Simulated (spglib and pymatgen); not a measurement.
## PrCd₃ structure problem

Space group Fm-3m (No. 225); a = 7.2893 Å, b = 7.2893 Å, c = 7.2893 Å, α = 90.00°, β = 90.00°, γ = 90.00°

```csv
atom,site,symmetry,x,y,z
Pr,4a,m-3m,0.0000,0.0000,0.0000
Cd,8c,-43m,0.2500,0.2500,0.2500
Cd,4b,m-3m,0.5000,0.5000,0.5000
```

Problem. List the strongest reflections for Cu Kα radiation (λ = 1.54184 Å).

Solution. Simulated powder pattern, Cu Kα, λ = 1.54184 Å (kinematic, ideal powder, no thermal factors, no anomalous dispersion; the 30 strongest lines at most, above 1 %, up to 2θ = 90°):

| 2θ (°) | d (Å) | I/Imax (%) | hkl |
|---|---|---|---|
| 34.81 | 2.577 | 100 | (220) |
| 50.05 | 1.822 | 17 | (400) |
| 62.41 | 1.488 | 35 | (422) |
| 73.49 | 1.289 | 11 | (440) |
| 83.96 | 1.153 | 15 | (620) |

Coordinates from mp-862755 of the Materials Project (computed, not measured). (spglib and pymatgen; tolerance 0.01 Å.)
